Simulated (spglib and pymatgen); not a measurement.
## RbSc(WO$_{4}$)$_{2}$ structure problem

Space group C2/c (No. 15); a = 10.9172 Å, b = 10.2589 Å, c = 7.3898 Å, α = γ = 90.00°, β = 130.37°

| atom | site | symmetry | x | y | z |
|---|---|---|---|---|---|
| Rb | 4e | 2 | 0.0000 | 0.1988 | 0.7500 |
| Sc | 4e | 2 | 0.0000 | 0.2196 | 0.2500 |
| W | 8f | 1 | 0.1969 | 0.4936 | 0.2088 |
| O | 8f | 1 | 0.3122 | 0.0688 | 0.0624 |
| O | 8f | 1 | 0.1949 | 0.1522 | 0.6070 |
| O | 8f | 1 | 0.0121 | 0.3850 | 0.4521 |
| O | 8f | 1 | 0.1342 | 0.0981 | 0.2038 |

**Question.** With the formal charges Rb +1, Sc +3, W +6, O -2, give the electrostatic site potentials and the Ewald energy per formula unit.

**Answer.** Ewald energy -619.92 eV per RbSc(WO4)2 (-59814 kJ/mol). Potentials: Rb (4e) -13.26 V, Sc (4e) -35.92 V, W (8f) -58.59 V, O (8f at 0.312, 0.069, 0.062) 28.82 V, O (8f at 0.195, 0.152, 0.607) 23.42 V, O (8f at 0.012, 0.385, 0.452) 28.20 V, O (8f at 0.134, 0.098, 0.204) 23.50 V (zero of potential: the cell average). This is the point-charge term alone, without repulsion, polarisation or covalency.

Structure: Materials Project mp-1209239, relaxed with DFT. Analysis: spglib and pymatgen, 0.01 Å.
